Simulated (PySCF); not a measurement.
Gas-phase reaction: 3 SnHCl + HCl ⇌ 2 SnH2 + SnCl4

Computed with PySCF (xtb for GFN2) and rigid-rotor harmonic-oscillator thermochemistry at 1 bar. † marks an energy on the PBE0/def2-TZVP geometry and frequencies; other levels use their own. MP2 and CCSD(T) freeze the core. All species are closed-shell singlets. B3LYP is the form with VWN-RPA correlation. Sn: scalar-relativistic def2 core potential, no spin-orbit coupling. SnHCl, SnH2: computed as isolated molecules; such fragments, hydroxides, amides, oligomers or adducts are transient or little studied in the gas. MP2 isn't extrapolated to the basis-set limit; its ΔH°(298 K) is -25.5 kJ in def2-SVP and 7.9 kJ in def2-TZVPP. CCSD(T) isn't extrapolated to the basis-set limit; its ΔH°(298 K) is -10.4 kJ in def2-SVP and 4.3 kJ in def2-TZVPP. The harmonic model lacks anharmonicity and excited electronic states, which grow with temperature; levels with a mode under 35 cm⁻¹ are left out. Soft modes under 120 cm⁻¹ make the harmonic entropy rough for SnCl4.

| level | ΔE electronic, kJ | ΔH°(298 K), kJ | ΔS°(298 K), J/K | ΔG°(1800 K), kJ |
|---|---|---|---|---|
| B3LYP/def2-TZVP† | 53 | 51 | -182 | 357 |
| CCSD(T)/def2-SVP† | -9 | -10 | -182 | 295 |
| GFN2-xTB | 161 | 164 | -172 | 456 |
| HF/def2-TZVP† | 11 | 10 | -182 | 315 |
| MP2/def2-SVP† | -24 | -26 | -182 | 280 |
| MP2/def2-TZVPP† | 10 | 8 | -182 | 314 |
| PBE0/def2-TZVP | 20 | 19 | -182 | 324 |
| r2SCAN/def2-TZVP† | 14 | 12 | -182 | 318 |
| ωB97M-V/def2-TZVP† | 7 | 5 | -182 | 311 |
| ωB97X-V/def2-TZVP† | -1 | -3 | -182 | 303 |
ΔH° is lowest at MP2/def2-SVP† and highest at GFN2-xTB. No reference value is set beside these.
